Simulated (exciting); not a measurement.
# Mg K-edge absorption of MgZn2O3, all-electron BSE, part 2 of 2

Aim: the Mg K absorption edge of MgZn2O3 with the electron–hole interaction treated explicitly, and what each term of the kernel does.

exciting sodium; X-ray absorption, core-level Bethe-Salpeter equation, exchange and statically screened direct term, Tamm-Dancoff, all-electron LAPW+lo LDA.

So far. Step 3 (A richer basis for the empty states): Against the first ground state the total energy moves by -14 meV an atom and the gap by -0.01 eV.

## 4. Screening, kernels and BSE for Mg atom 3

The absorber has 6 O at 2.13 Å (octahedral, site symmetry -3m).

input.xml reads:

```
<input>
  <title>MgZn2O3</title>
  <structure speciespath="." autormt="false" epslat="1.0e-5">
    <crystal>
      <basevect>5.7685760890 0.0000000000 0.0000000000</basevect>
      <basevect>-2.8842880445 4.9957334366 0.0000000000</basevect>
      <basevect>0.0000000000 0.0000000000 14.0823203364</basevect>
    </crystal>
    <species speciesfile="Zn.xml" rmt="2.300">
      <atom coord="0.6666666667 0.3333333333 0.3315840000"/>
      <atom coord="0.3333333333 0.6666666667 0.6684160000"/>
    </species>
    <species speciesfile="Mg.xml" rmt="2.240">
      <atom coord="0.0000000000 0.0000000000 0.0000000000"/>
    </species>
    <species speciesfile="O.xml" rmt="1.666">
      <atom coord="0.0000000000 0.0000000000 0.5000000000"/>
      <atom coord="0.6666666667 0.3333333333 0.8393000000"/>
      <atom coord="0.3333333333 0.6666666667 0.1607000000"/>
    </species>
  </structure>
  <groundstate do="skip" xctype="LDA_PW" ngridk="6 6 2" rgkmax="7" gmaxvr="14" nempty="8" swidth="0.001" maxscl="100" epsengy="1e-5"/>
  <xs xstype="BSE" ngridk="5 5 2" ngridq="5 5 2" vkloff="0.097 0.273 0.493" rgkmax="7" nempty="27" gqmax="3" lmaxapwwf="5" lmaxemat="2" broad="0.01654" tevout="true">
    <energywindow intv="45.419 47.036" points="440"/>
    <screening screentype="full" nempty="47"/>
    <BSE xas="true" xasspecies="2" xasatom="1" xasedge="K" bsetype="singlet" nstlxas="1 23"/>
    <qpointset>
      <qpoint>0 0 0</qpoint>
    </qpointset>
    <plan>
      <doonly task="xsgeneigvec"/>
      <doonly task="writepmatxs"/>
      <doonly task="scrgeneigvec"/>
      <doonly task="scrwritepmat"/>
      <doonly task="screen"/>
      <doonly task="scrcoulint"/>
      <doonly task="exccoulint"/>
    </plan>
  </xs>
</input>
```

input.xml for the last start (plan only) reads:

```
  <plan>
    <doonly task="bse"/>
  </plan>
```

Launch:

```
$ OMP_NUM_THREADS=1 mpirun -n 4 exciting
$ OMP_NUM_THREADS=4 exciting
```

Numbers of over 12 decimals in the logs are rounded to 6 here.

What it wrote:

```text
| EXCITING SODIUM started for task xsgeneigvec ( 301)                          =
One-shot GS runs for BSE calculations
One-shot GS runs for k+qmt/2 grids
Info(xsgeneigvec): Generating eigenvectors for Q-point      1
Info(xsgeneigvec): Generation of eigenvectors finished
| EXCITING SODIUM started for task writepmatxs ( 320)                          =
Info(writepmatxs): Momentum matrix elements finished
| EXCITING SODIUM started for task scrgeneigvec ( 401)                         =
One-shot GS runs for BSE calculations
One-shot GS runs for k+qmt/2 grids
Info(xsgeneigvec): Generating eigenvectors for Q-point      1
Using screening GS parameters.
Info(xsgeneigvec): Generation of eigenvectors finished
| EXCITING SODIUM started for task scrwritepmat ( 420)                         =
Info(writepmatxs): Momentum matrix elements finished
Info(scrwritepmat): Momentum matrix elements for screening finished
| EXCITING SODIUM started for task screen ( 430)                               =
Info(screenlauncher): Calculating screening for unshifted q-grid.
Info(screenlauncher): Number of q points:      10
Info(screenlauncher): lowest (partially)  unoccupied state:     33
Info(screenlauncher): highest (partially) occupied state  :     32
Info(screenlauncher): number of occupied states considered:   32
Info(screenlauncher): number of unoccupied states considered:   48
Info(screenlauncher): Starting loop over q-points
Info(screenlauncher): Screening for unshifted q-grid finished
Info(screenlauncher): Screening finished
| EXCITING SODIUM started for task scrcoulint ( 440)                           =
Info(scrcoulintlauncher): Setting up screened Coulomb interaction matrix W.
Info(scrcoulintlauncher): Using momentum transfer vectors from list :   1 to  1
Info(scrcoulintlauncher): Calculating screened Coulomb interaction matrix W
Info(scrcoulintlauncher): Momentum transfer list index: iqmt=  1
Info(scrcoulintlauncher): Momentum transfer: vqmtl=   0.000   0.000   0.000
Info(scrcoulintlauncher): Calculating RR block of W
Info(scrcoulint): Inspecting occupations...
Info(setranges_modxs): Number of non-reduced k-points:       50
Info(setranges_modxs): Number of states considered:       60
Info(setranges_modxs): Number of (partially) occupied states:        2
Info(setranges_modxs): Highest (partially) occupied states:       32
Info(setranges_modxs): Number of (partially) unoccupied states:       28
Info(setranges_modxs): Lowest (partially) unoccupied states:       33
Info(scrcoulint): Selecting transitions...
Info(select_transitions): Inspecting transitions in the  band interval:
  lowest occupied state:   1
  highest occupied state:   2
  lowest unoccupied state:  33
  highest unoccupied state:  55
  Opening gap with a scissor of:      0.000/H      0.000/eV
Info(select_transitions): Number of participating transitions:    2300
Info(scrcoulint): Size of file SCCLI will be about     0.040202 GB
Info(scrcoulint): Using q-grid
Info(scrcoulint): Number of reduced q-points:     10
Info(scrcoulint): Number of non-reduced q-points:     50
Info(scrcoulint): Calculating W(G1,G2,qr) fourier coefficients
Info(scrcoulint): Calculating W matrix elements
Info(scrcoulintlauncher): Screened coulomb interaction finished for iqmt=   1
| EXCITING SODIUM started for task exccoulint ( 441)                           =
Info(exccoulintlauncher): Setting up exchange interaction matrix V.
Info(exccoulintlauncher): Using momentum transfer vectors from list :   1 to  1
Info(exccoulintlauncher):Calculating exchange interaction matrix V
Info(exccoulintlauncher): Momentum transfer list index: iqmt=  1
Info(exccoulintlauncher): Momentum transfer: vqmtl=   0.000   0.000   0.000
Info(exccoulintlauncher): Calculating RR block of V
Info(exccoulint): Inspecting occupations...
Info(setranges_modxs): Number of non-reduced k-points:       50
Info(setranges_modxs): Number of states considered:       60
Info(setranges_modxs): Number of (partially) occupied states:        2
Info(setranges_modxs): Highest (partially) occupied states:       32
Info(setranges_modxs): Number of (partially) unoccupied states:       28
Info(setranges_modxs): Lowest (partially) unoccupied states:       33
Info(exccoulint): Selecting transitions...
Info(select_transitions): Inspecting transitions in the  band interval:
  lowest occupied state:   1
  highest occupied state:   2
  lowest unoccupied state:  33
  highest unoccupied state:  55
  Opening gap with a scissor of:      0.000/H      0.000/eV
Info(select_transitions): Number of participating transitions:    2300
Info(exccoulint): Size of file EXCLI will be about     0.040202 GB
Info(exccoulint): Generating plane wave matrix elements for momentum transfer iqmt=   1
  Timing (in seconds)	   :     250.305
Info(exccoulint): Generating V matrix elements
Info(exccoulint): Zeroing Coulomb potential at G+qmt index:  1
Info(exccoulintlauncher): Exchange interaction finished for iqmt=   1
| EXCITING SODIUM started for task bse ( 445)                                  =
Info(bselauncher): Init time:    0.576738
Info(bselauncher): Setting up and diagonalizing BSE Hamiltonian.
Info(bselauncher): Using momentum transfer vectors from list :   1 to  1
Info(bselauncher): Distributing qmt-points over   1 processes.
Info(bselauncher): BSE type: singlet
Info(bselauncher): Momentum transfer list index: iqmt=  1
Info(bselauncher): Momentum transfer: vqmtl=   0.000   0.000   0.000
Info(bse): Inspecting occupations...
Info(setranges_modxs): Number of non-reduced k-points:       50
Info(setranges_modxs): Number of states considered:       60
Info(setranges_modxs): Number of (partially) occupied states:        2
Info(setranges_modxs): Highest (partially) occupied states:       32
Info(setranges_modxs): Number of (partially) unoccupied states:       28
Info(setranges_modxs): Lowest (partially) unoccupied states:       33
Info(select_transitions): Inspecting transitions in the  band interval:
  lowest occupied state:   1
  highest occupied state:   2
  lowest unoccupied state:  33
  highest unoccupied state:  55
  Opening gap with a scissor of:      0.000/H      0.000/eV
Info(select_transitions): Number of participating transitions:    2300
Info(bse): Selecting transitions...
Info(bse):bsegap (eV):  1248.778293
Info(bse): Assembling BSE matrix
  RR/RA blocks of global BSE-Hamiltonian:
  Size of the Hamiltonian:    2300
  Number of k-points:      50
  Distributing matrix to   1 processes
  Local matrix shape   2300 x  2300
Info(bse): max local RAM needed for BSE matrices ~     0.078827 GB
Info(setup_bse_block): Setting up RR part of hamiltonian
Info(setup_bse_block): Singlet spin state
Info(bse): Diagonalizing RR Hamiltonian (TDA)
Info(bse): Invoking Lapack routine ZHEEVR
      2300 eigen solutions found in the interval:
         i1=       1 i2=    2300
Info(bse): Writing excition energies and oscillator strengths to text file.
Info(makespectrum_dist): Making spectrum using formula for coupling with time reversed AR basis.
Info(makespectrum_dist): Using formalism for vanishing momentum transfer.
Info(writederived): Writing quantities derived from the macroscopic dielectric function.
Info(bselauncher): Spectrum finished for iqmt=  1
Info(bselauncher): All done for BSE type singlet
```

The job ended after 9.4 min (4 MPI ranks of Intel Xeon 6975P-C (Granite Rapids), shared host).

Wall time by task: xsgeneigvec 6.5 s, writepmatxs 6.7 s, scrgeneigvec 5.9 s, scrwritepmat 4.2 s, screen 1.9 min, scrcoulint 2.7 min, exccoulint 4.2 min, bse 9.4 s.

The Mg K spectrum of Mg atom 3 (energy from the Kohn–Sham onset, core level to the lowest empty state found on the meshes used, 1247.91 eV; the ground-state mesh sets it, and the shifted mesh has its lowest transition 0.87 eV above it; Im ε scaled to the maximum of the singlet run; cut below the end of the band set):

```
E (eV)  isotropic  ε ⊥ c  ε ∥ c
  -1.0       0.02   0.02   0.02
  -0.5       0.03   0.03   0.03
   0.0       0.04   0.03   0.04
   0.5       0.05   0.05   0.05
   1.0       0.07   0.08   0.07
   1.5       0.11   0.11   0.10
   2.0       0.17   0.17   0.16
   2.5       0.28   0.27   0.30
   3.0       0.40   0.39   0.42
   3.5       0.50   0.50   0.51
   4.0       0.44   0.44   0.44
   4.5       0.41   0.40   0.43
   5.0       0.45   0.45   0.47
   5.5       0.54   0.54   0.53
   6.0       0.68   0.67   0.69
   6.5       0.86   0.82   0.95
   7.0       0.78   0.73   0.87
   7.5       0.78   0.82   0.69
   8.0       0.84   0.90   0.73
   8.5       0.76   0.76   0.77
   9.0       0.79   0.75   0.87
   9.5       0.84   0.81   0.90
  10.0       0.95   0.94   0.96
  10.5       1.00   1.03   0.93
  11.0       0.79   0.73   0.93
  11.5       0.57   0.52   0.67
  12.0       0.53   0.55   0.49
  12.5       0.48   0.55   0.33
  13.0       0.41   0.50   0.23
  13.5       0.38   0.49   0.17
  14.0       0.27   0.34   0.14
  14.5       0.20   0.22   0.15
  15.0       0.21   0.21   0.20
  15.5       0.26   0.27   0.23
  16.0       0.25   0.28   0.19
  16.5       0.20   0.22   0.16
  17.0       0.20   0.22   0.16
  17.5       0.21   0.21   0.20
  18.0       0.20   0.21   0.19
  18.5       0.21   0.22   0.18
```

Maxima (height): 3.6 eV (0.51), 6.6 eV (0.88), 7.9 eV (0.85), 10.4 eV (1.00) and 15.7 eV (0.27).

The Hamiltonian has 2300 rows. The lowest groups of eigenvalues and the brightest ones, on the scale above (the program counts from the shifted mesh's onset, 0.87 eV higher). Core spinors bring spin-forbidden partners, so dark means forbidden by spin or by symmetry, and the shifted mesh splits states that symmetry would keep together:

```
energy (eV)  states within 10 meV  relative strength
      0.244                     2             0.0054
      0.367                     2              0.024
      0.910                     2              0.039
      1.062                     2              0.024
      1.241                     2              0.042
      1.333                     2              0.016
      1.591                     2              0.066
      6.443                     4               1.00
      6.593                     4               0.82
     10.052                     2               0.67
     10.288                     4               0.71
     10.479                     2               0.58
     10.520                     2               0.63
     10.907                     2               0.71
```

## 5. Independent particles

Changes to input.xml since step 4:

```diff
@@ -25,3 +25,3 @@
     <screening screentype="full" nempty="47"/>
-    <BSE xas="true" xasspecies="2" xasatom="1" xasedge="K" bsetype="singlet" nstlxas="1 23"/>
+    <BSE xas="true" xasspecies="2" xasatom="1" xasedge="K" bsetype="IP" nstlxas="1 23"/>
     <qpointset>
@@ -30,9 +30,3 @@
     <plan>
-      <doonly task="xsgeneigvec"/>
-      <doonly task="writepmatxs"/>
-      <doonly task="scrgeneigvec"/>
-      <doonly task="scrwritepmat"/>
-      <doonly task="screen"/>
-      <doonly task="scrcoulint"/>
-      <doonly task="exccoulint"/>
+      <doonly task="bse"/>
     </plan>
```

Launch:

```
$ OMP_NUM_THREADS=4 exciting
```

What it wrote:

```text
| EXCITING SODIUM started for task bse ( 445)                                  =
Info(bselauncher): Init time:    0.480126
Info(bselauncher): Setting up and diagonalizing BSE Hamiltonian.
Info(bselauncher): Using momentum transfer vectors from list :   1 to  1
Info(bselauncher): Distributing qmt-points over   1 processes.
Info(bselauncher): BSE type: IP
Info(bselauncher): Momentum transfer list index: iqmt=  1
Info(bselauncher): Momentum transfer: vqmtl=   0.000   0.000   0.000
Info(bse): Inspecting occupations...
Info(setranges_modxs): Number of non-reduced k-points:       50
[...]
highest unoccupied state:  55
  Opening gap with a scissor of:      0.000/H      0.000/eV
Info(select_transitions): Number of participating transitions:    2300
Info(bse): Selecting transitions...
Info(bse):bsegap (eV):  1248.778293
Info(bse): IP requested, nothing much to do
Info(bse): Writing excition energies and oscillator strengths to text file.
Info(makespectrum_dist): Making spectrum using formula for coupling with time reversed AR basis.
Info(makespectrum_dist): Using formalism for vanishing momentum transfer.
Info(writederived): Writing quantities derived from the macroscopic dielectric function.
Info(bselauncher): Spectrum finished for iqmt=  1
Info(bselauncher): All done for BSE type IP
```

Run time: 1.5 s. Hardware: 4 threads.

Maxima (height): 9.6 eV (0.38), 13.5 eV (1.07), 14.7 eV (1.00) and 16.7 eV (0.63). The spectrum differs from the singlet run by 84 % r.m.s. Moving the earlier curve by +5.6 eV leaves 25 %. The highest maximum lies at 13.5 eV (1.07), against 10.4 eV (1.00).

## 6. Exchange alone

Changes to input.xml since step 5:

```diff
@@ -25,3 +25,3 @@
     <screening screentype="full" nempty="47"/>
-    <BSE xas="true" xasspecies="2" xasatom="1" xasedge="K" bsetype="IP" nstlxas="1 23"/>
+    <BSE xas="true" xasspecies="2" xasatom="1" xasedge="K" bsetype="RPA" nstlxas="1 23"/>
     <qpointset>
```

Launch:

```
$ OMP_NUM_THREADS=4 exciting
```

What it wrote:

```text
| EXCITING SODIUM started for task bse ( 445)                                  =
Info(bselauncher): Init time:    0.631043
Info(bselauncher): Setting up and diagonalizing BSE Hamiltonian.
Info(bselauncher): Using momentum transfer vectors from list :   1 to  1
Info(bselauncher): Distributing qmt-points over   1 processes.
Info(bselauncher): BSE type: RPA
Info(bselauncher): Momentum transfer list index: iqmt=  1
Info(bselauncher): Momentum transfer: vqmtl=   0.000   0.000   0.000
Info(bse): Inspecting occupations...
Info(setranges_modxs): Number of non-reduced k-points:       50
[...]
Info(setup_bse_block): Setting up RR part of hamiltonian
Info(setup_bse_block): Using RPA approximation
Info(bse): Diagonalizing RR Hamiltonian (TDA)
Info(bse): Invoking Lapack routine ZHEEVR
      2300 eigen solutions found in the interval:
         i1=       1 i2=    2300
Info(bse): Writing excition energies and oscillator strengths to text file.
Info(makespectrum_dist): Making spectrum using formula for coupling with time reversed AR basis.
Info(makespectrum_dist): Using formalism for vanishing momentum transfer.
Info(writederived): Writing quantities derived from the macroscopic dielectric function.
Info(bselauncher): Spectrum finished for iqmt=  1
Info(bselauncher): All done for BSE type RPA
```

Elapsed: 9 s, on 4 threads.

Maxima (height): 9.6 eV (0.38), 13.5 eV (1.07), 14.7 eV (1.00) and 16.7 eV (0.63). The spectrum is that of the independent-particle run within 1 %.

## 7. Broadening

Changed against the first singlet run: half width (eV) from 0.45 to 1.35.

Changes to input.xml since step 6:

```diff
@@ -22,6 +22,6 @@
   <groundstate do="skip" xctype="LDA_PW" ngridk="6 6 2" rgkmax="7" gmaxvr="14" nempty="8" swidth="0.001" maxscl="100" epsengy="1e-5"/>
-  <xs xstype="BSE" ngridk="5 5 2" ngridq="5 5 2" vkloff="0.097 0.273 0.493" rgkmax="7" nempty="27" gqmax="3" lmaxapwwf="5" lmaxemat="2" broad="0.01654" tevout="true">
+  <xs xstype="BSE" ngridk="5 5 2" ngridq="5 5 2" vkloff="0.097 0.273 0.493" rgkmax="7" nempty="27" gqmax="3" lmaxapwwf="5" lmaxemat="2" broad="0.04961" tevout="true">
     <energywindow intv="45.419 47.036" points="440"/>
     <screening screentype="full" nempty="47"/>
-    <BSE xas="true" xasspecies="2" xasatom="1" xasedge="K" bsetype="RPA" nstlxas="1 23"/>
+    <BSE xas="true" xasspecies="2" xasatom="1" xasedge="K" bsetype="singlet" nstlxas="1 23"/>
     <qpointset>
```

Launch:

```
$ OMP_NUM_THREADS=4 exciting
```

What it wrote:

```text
| EXCITING SODIUM started for task bse ( 445)                                  =
Info(bselauncher): Init time:    0.567952
Info(bselauncher): Setting up and diagonalizing BSE Hamiltonian.
Info(bselauncher): Using momentum transfer vectors from list :   1 to  1
Info(bselauncher): Distributing qmt-points over   1 processes.
Info(bselauncher): BSE type: singlet
Info(bselauncher): Momentum transfer list index: iqmt=  1
Info(bselauncher): Momentum transfer: vqmtl=   0.000   0.000   0.000
Info(bse): Inspecting occupations...
[...]
Info(setup_bse_block): Setting up RR part of hamiltonian
Info(setup_bse_block): Singlet spin state
Info(bse): Diagonalizing RR Hamiltonian (TDA)
Info(bse): Invoking Lapack routine ZHEEVR
      2300 eigen solutions found in the interval:
         i1=       1 i2=    2300
Info(bse): Writing excition energies and oscillator strengths to text file.
Info(makespectrum_dist): Making spectrum using formula for coupling with time reversed AR basis.
Info(makespectrum_dist): Using formalism for vanishing momentum transfer.
Info(writederived): Writing quantities derived from the macroscopic dielectric function.
Info(bselauncher): Spectrum finished for iqmt=  1
Info(bselauncher): All done for BSE type singlet
```

Elapsed: 9 s, on 4 threads.

Against the singlet run the r.m.s. difference is 18 %. The highest maximum lies at 9.9 eV (0.73), against 10.4 eV (1.00). Only the width of each line changes; the area stays. A table step wider than the lines misses their tops.

```
E (eV)  first run  this run
  -6.0       0.01      0.02
  -5.0       0.01      0.02
  -4.0       0.01      0.03
  -3.0       0.01      0.04
  -2.0       0.02      0.05
  -1.0       0.02      0.06
   0.0       0.04      0.09
   1.0       0.07      0.14
   2.0       0.17      0.22
   3.0       0.40      0.34
   4.0       0.44      0.41
   5.0       0.45      0.48
   6.0       0.68      0.59
   7.0       0.78      0.67
   8.0       0.84      0.70
   9.0       0.79      0.72
  10.0       0.95      0.73
  11.0       0.79      0.65
  12.0       0.53      0.52
  13.0       0.41      0.42
  14.0       0.27      0.32
  15.0       0.21      0.27
  16.0       0.25      0.24
  17.0       0.20      0.22
  18.0       0.20      0.21
```

## 8. From independent particles to the full kernel

```
  level  curve passes 0.15 (eV)  highest maximum (eV)  its height
     IP                     6.9                  13.5        1.07
    RPA                     6.9                  13.5        1.07
singlet                     1.9                  10.4        1.00
```

```
E (eV)    IP   RPA  singlet
  -1.0  0.01  0.01     0.02
   0.0  0.01  0.01     0.04
   1.0  0.02  0.02     0.07
   2.0  0.03  0.03     0.17
   3.0  0.05  0.05     0.40
   4.0  0.11  0.11     0.44
   5.0  0.13  0.13     0.45
   6.0  0.12  0.12     0.68
   7.0  0.16  0.16     0.78
   8.0  0.22  0.22     0.84
   9.0  0.32  0.32     0.79
  10.0  0.38  0.37     0.95
  11.0  0.41  0.40     0.79
  12.0  0.73  0.72     0.53
  13.0  0.93  0.92     0.41
  14.0  0.92  0.92     0.27
  15.0  0.91  0.92     0.21
  16.0  0.57  0.58     0.25
  17.0  0.58  0.58     0.20
  18.0  0.48  0.48     0.20
```

## 9. What came out

```yaml
absorber_and_edge: Mg K, atom 3
surroundings: 6 O at 2.13 Å (octahedral, site symmetry -3m)
first_bright_state: 1.59 eV from the Kohn–Sham onset, on this mesh
highest_maximum: 10.4 eV
cost_of_the_bse_run: 9.4 min on 4 MPI ranks of Intel Xeon 6975P-C (Granite Rapids), shared host; the last task ran on as many threads
```

**Reading.** Is a core exciton bound? No bright one: the first bright state (over 5 % of the brightest) lies at 1.59 eV from the Kohn–Sham onset and at 0.72 eV from the lowest bare transition of its own mesh; weaker or dark states reach down to 0.24 eV. Changing the half width (eV) from 0.45 to 1.35 alters the spectrum by 18 % r.m.s. Exchange alone changes the independent-particle spectrum by 0.5 % r.m.s. A mesh of 50 points doesn't converge binding energies, and fine structure above the first lines is partly noise of the mesh. The kernel cutoff is low for a compact core orbital, so the effect of exchange is a lower bound. The zero comes from the unshifted 6×6×2 ground-state mesh; it is exact only where the band minimum lies on that mesh. The Kohn–Sham onset, 1248 eV, is no photon energy (tabulated edge of the element: 1303 eV): the scale needs a rigid shift. No quasiparticle correction widens the gap or stretches the bands. Vibrations and energy-dependent lifetimes are left out. The structure is a Materials Project entry, computed there, and may be a hypothetical form.

[Banner, clock and machine lines of the logs are left out without a mark of their own.]

[Logs are printed without paths, hosts, clocks, repeated set-up lines and the standing remarks that a program may print on its own settings, such as how far it seeks lower states.]

[Hosts, paths, dates, database ids (printed as entryN), source tags and the programs' standing remarks are cut or masked in the printed files.]
